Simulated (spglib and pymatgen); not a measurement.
An unreduced description of a crystal follows.

```
CELL_PARAMETERS angstrom
      0.00000     3.81796     0.00000
     -3.81796     0.00000    -3.81796
     -3.81796     3.81796     3.81796
ATOMIC_POSITIONS crystal
  Fe 0.94300 0.24624 0.78577
  Fe 0.44300 0.74624 0.28577
  Ir 0.19300 0.49624 0.03577
  Ir 0.69300 0.49624 0.53577
  Ir 0.44300 0.24624 0.28577
  Ir 0.69300 0.99624 0.53577
  Ir 0.94300 0.74624 0.78577
  Ir 0.19300 0.99624 0.03577
```

**Question.** Find the space group, the conventional cell and the occupied Wyckoff positions.

**Answer.** Cubic, point group m-3m, Pearson symbol cP4, Cu3Au type structure; the primitive cell holds 4 atoms. Sites, in one of the equivalent choices of origin:

Space group Pm-3m (No. 221); a = 3.8180 Å, b = 3.8180 Å, c = 3.8180 Å, α = 90.00°, β = 90.00°, γ = 90.00°

```
atom  site  symmetry       x       y       z
----  ----  --------  ------  ------  ------
Fe      1a      m-3m  0.0000  0.0000  0.0000
Ir      3c    4/mm.m  0.0000  0.5000  0.5000
```

Coordinates from mp-10596 of the Materials Project (computed, not measured). By spglib and pymatgen, symprec 0.01 Å.
